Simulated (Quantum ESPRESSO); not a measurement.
# Quantum ESPRESSO run on InN (P6_3mc, 4 atoms in the cell): self-consistent single point

Method: PBEsol, GBRV 1.5 ultrasoft (PBESOL) pseudopotentials (plane waves; Quantum ESPRESSO).

This input was run:

```fortran
&control
 calculation = 'scf'
 outdir = './out'
 pseudo_dir = './'
 tprnfor = .true.
 tstress = .true.
/
&system
 ibrav = 0
 nat = 4
 ntyp = 2
 ecutwfc = 40
 ecutrho = 200
 occupations = 'smearing'
 smearing = 'gaussian'
 degauss = 0.0099958
/
&electrons
 conv_thr = 1.0d-10
 mixing_beta = 0.3
/
ATOMIC_SPECIES
In   114.8180  in_pbesol_v1.4.uspp.F.UPF
N     14.0070  n_pbesol_v1.2.uspp.F.UPF
ATOMIC_POSITIONS alat
In    0.500000000    0.288675135    0.808036785
In    0.000000000    0.577350269    0.000774971
N     0.500000000    0.288675135    1.420005821
N     0.000000000    0.577350269    0.612744007
K_POINTS automatic
7 7 4  0 0 0
CELL_PARAMETERS angstrom
   3.580090065     0.000000000     0.000000000
  -1.790045032     3.100448944     0.000000000
   0.000000000     0.000000000     5.780140000
```

Output, abridged:

```
     Message from routine setup:
     using ibrav=0 with symmetry is DISCOURAGED, use correct ibrav instead
     G-vector sticks info
     --------------------
     sticks:   dense  smooth     PW     G-vecs:    dense   smooth      PW
     Sum         637     511    151                20665    14725    2479

     bravais-lattice index     =            0
     lattice parameter (alat)  =       6.7654  a.u.
     unit-cell volume          =     432.9657 (a.u.)^3
     number of atoms/cell      =            4
     number of atomic types    =            2
     number of electrons       =        36.00
     number of Kohn-Sham states=           22
     kinetic-energy cutoff     =      40.0000  Ry
     charge density cutoff     =     200.0000  Ry
     scf convergence threshold =      1.0E-10
     mixing beta               =       0.3000
     number of iterations used =            8  plain     mixing
     Exchange-correlation= SLA  PW   PSX  PSC
                           (   1   4  10   8   0   0   0)

     crystal axes: (cart. coord. in units of alat)
               a(1) = (   1.000000   0.000000   0.000000 )
               a(2) = (  -0.500000   0.866025   0.000000 )
               a(3) = (   0.000000   0.000000   1.614524 )

     reciprocal axes: (cart. coord. in units 2 pi/alat)
               b(1) = (  1.000000  0.577350 -0.000000 )
               b(2) = (  0.000000  1.154701  0.000000 )
               b(3) = (  0.000000 -0.000000  0.619378 )

     ./in_pbesol_v1.4.uspp.F.UPF
     Pseudo is Ultrasoft + core correction, Zval = 13.0
     Using radial grid of  889 points,  6 beta functions with:
     Q(r) pseudized with  6 coefficients,  rinner =    1.400   1.400   1.400
                                                       1.400   1.400

     ./n_pbesol_v1.2.uspp.F.UPF
     Pseudo is Ultrasoft + core correction, Zval =  5.0
     Using radial grid of  729 points,  4 beta functions with:
     Q(r) pseudized with  8 coefficients,  rinner =    0.900   0.900   0.900

     atomic species   valence    mass     pseudopotential
     In               13.00   114.81800     In( 1.00)
     N                 5.00    14.00700     N ( 1.00)

     12 Sym. Ops. (no inversion) found ( 6 have fractional translation)

   Cartesian axes

     site n.     atom                  positions (alat units)
         1        In     tau(   1) = (   0.5000000   0.2886751   0.8080368  )
         2        In     tau(   2) = (   0.0000000   0.5773503   0.0007750  )
         3        N      tau(   3) = (   0.5000000   0.2886751   1.4200058  )
         4        N      tau(   4) = (   0.0000000   0.5773503   0.6127440  )

     number of k points=    24  Gaussian smearing, width (Ry)=  0.0100
                       cart. coord. in units 2pi/alat
        k(    1) = (   0.0000000   0.0000000   0.0000000), wk =   0.0102041
        k(    2) = (   0.0000000   0.0000000   0.1548444), wk =   0.0204082
        k(    3) = (   0.0000000   0.0000000  -0.3096889), wk =   0.0102041
   [... 21 lines left out ...]

     Dense  grid:    20665 G-vectors     FFT dimensions: (  32,  32,  50)

     Smooth grid:    14725 G-vectors     FFT dimensions: (  27,  27,  48)

     Initial potential from superposition of free atoms

     starting charge      33.0000, renormalised to      36.0000

     Self-consistent Calculation

     iteration #  1     ecut=    40.00 Ry     beta= 0.30
     Davidson diagonalization with overlap
     ethr =  1.00E-02,  avg # of iterations =  2.9

     total energy              =    -306.02620545 Ry
     estimated scf accuracy    <       4.47386337 Ry

     iteration #  2     ecut=    40.00 Ry     beta= 0.30
     Davidson diagonalization with overlap
     ethr =  1.00E-02,  avg # of iterations =  2.0

     total energy              =    -306.53089037 Ry
     estimated scf accuracy    <       0.34570983 Ry

     iteration #  3     ecut=    40.00 Ry     beta= 0.30
     Davidson diagonalization with overlap
     ethr =  9.60E-04,  avg # of iterations =  2.0

     total energy              =    -306.55007830 Ry
     estimated scf accuracy    <       0.04683383 Ry

   [... 8 blocks of this kind left out ...]

     iteration # 12     ecut=    40.00 Ry     beta= 0.30
     Davidson diagonalization with overlap
     ethr =  4.85E-12,  avg # of iterations =  2.0

     total energy              =    -306.55296340 Ry
     estimated scf accuracy    <          7.9E-10 Ry

     iteration # 13     ecut=    40.00 Ry     beta= 0.30
     Davidson diagonalization with overlap
     ethr =  2.21E-12,  avg # of iterations =  2.0

     End of self-consistent calculation

          k = 0.0000 0.0000 0.0000 (  1809 PWs)   bands (ev):

    -5.7276  -5.4678  -4.4139  -4.3999  -4.3999  -4.3361  -4.3361  -4.1447
    -4.1447  -4.0102  -4.0102  -2.3211   3.2193   8.0182   8.0182   8.4528
     8.8513   8.8713   8.8713  11.4206  15.5358  17.6789

          k = 0.0000 0.0000 0.1548 (  1852 PWs)   bands (ev):

    -5.6809  -5.4875  -4.3979  -4.3979  -4.3519  -4.3519  -4.2192  -4.1185
    -4.1185  -4.0246  -4.0246  -2.7871   3.9545   7.1346   8.1397   8.1397
     8.7433   8.7433  10.0372  11.3999  15.4203  17.0702

   [... 22 blocks of this kind left out ...]

     the Fermi energy is     8.9273 ev

!    total energy              =    -306.55296341 Ry
     estimated scf accuracy    <          9.2E-12 Ry
     smearing contrib. (-TS)   =      -0.00010983 Ry
     internal energy E=F+TS    =    -306.55285358 Ry

     The total energy is F=E-TS. E is the sum of the following terms:
     one-electron contribution =     -84.43308844 Ry
     hartree contribution      =      71.59891891 Ry
     xc contribution           =     -85.44865288 Ry
     ewald contribution        =    -208.27003117 Ry

     convergence has been achieved in  13 iterations

     Forces acting on atoms (cartesian axes, Ry/au):

     atom    1 type  1   force =     0.00000000   -0.00000000    0.00014737
     atom    2 type  1   force =    -0.00000000   -0.00000000    0.00014737
     atom    3 type  2   force =     0.00000000    0.00000000   -0.00014737
     atom    4 type  2   force =     0.00000000   -0.00000000   -0.00014737

     Total force =     0.000295     Total SCF correction =     0.000002

          total   stress  (Ry/bohr**3)                   (kbar)     P=      -58.59
  -0.00040171   0.00000000   0.00000000          -59.09        0.00        0.00
   0.00000000  -0.00040171   0.00000000            0.00      -59.09        0.00
   0.00000000   0.00000000  -0.00039139            0.00        0.00      -57.58

   JOB DONE.
```

The run converged in 13 iterations.

The starting cell comes from a database of computed structures (which also holds hypothetical and non-ambient phases and stackings), without a prior relaxation at this level. Its lattice was rescaled by a random factor within 2.5 % of one. With a pressure of about -6 GPa the cell is away from its equilibrium volume at this level. The run gives no clean gap (levels at the Fermi energy touch, overlap or are partly filled at this smearing), which alone does not show that the compound is a metal.

Cost on one core of a shared machine: roughly 50 s.
